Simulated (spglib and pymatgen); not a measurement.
Space group P6/mmm (No. 191); a = 3.114 Å, b = 3.114 Å, c = 6.768 Å, α = 90.00°, β = 90.00°, γ = 120.00°

```
atom  site  symmetry       x       y       z
----  ----  --------  ------  ------  ------
Hf      1a     6/mmm  0.0000  0.0000  0.0000
Ta      1b     6/mmm  0.0000  0.0000  0.5000
B       4h       3m.  0.3333  0.6667  0.2556
```

### Question
Do the factor-group analysis of the Γ-point phonons.

### Answer
Point group 6/mmm, 6 atoms in the primitive cell, 18 modes. Γ = A1g + B1g + E1g + E2g + 3A2u + B2u + 3E1u + E2u. Acoustic: A2u + E1u. IR active: 2A2u + 2E1u. Raman active: A1g + E1g + E2g. Silent: B1g + B2u + E2u. (Labels as in phonopy's character tables, standard setting.)

The structure is the DFT-relaxed one (GGA, GGA+U or r2SCAN) of Materials Project entry mp-1224283. By spglib and pymatgen, symprec 0.01 Å.
